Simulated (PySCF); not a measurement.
Gas-phase reaction: 3 SiF₃NH₂ = N + 2 NF₃ + 3 SiH₂F

Computed with PySCF and rigid-rotor harmonic-oscillator thermochemistry at 1 bar. † marks an energy on the PBE0/def2-TZVP geometry and frequencies. CCSD(T) freezes the core. Open shells (unrestricted): N (multiplicity 4), SiH₂F (multiplicity 2); the rest are closed-shell singlets. B3LYP is the form with VWN-RPA correlation. SiF₃NH₂, SiH₂F: computed as isolated molecules; such fragments, hydroxides, amides, oligomers or adducts are transient or little studied in the gas. CCSD(T) isn't extrapolated to the basis-set limit; its ΔH°(298 K) is 3291.0 kJ in def2-SVP and 3520.5 kJ in def2-TZVPP. The harmonic model lacks anharmonicity and excited electronic states, which grow with temperature; levels with a mode under 35 cm⁻¹ are left out. Internal rotation in SiF₃NH₂ is treated as a harmonic vibration of one conformer, which makes the entropy rough.

| level | ΔE electronic, kJ | ΔH°(298 K), kJ | ΔS°(298 K), J/K | ΔG°(1800 K), kJ |
|---|---|---|---|---|
| B3LYP/def2-TZVP† | 3506 | 3427 | 442 | 2665 |
| BLYP/def2-TZVP† | 3374 | 3295 | 442 | 2533 |
| CCSD(T)/def2-TZVPP† | 3600 | 3521 | 442 | 2758 |
| HF/def2-TZVP† | 3389 | 3310 | 442 | 2547 |
| PBE/def2-TZVP† | 3379 | 3300 | 442 | 2537 |
ΔH° is lowest at BLYP/def2-TZVP† and highest at CCSD(T)/def2-TZVPP†. No reference value is set beside these.
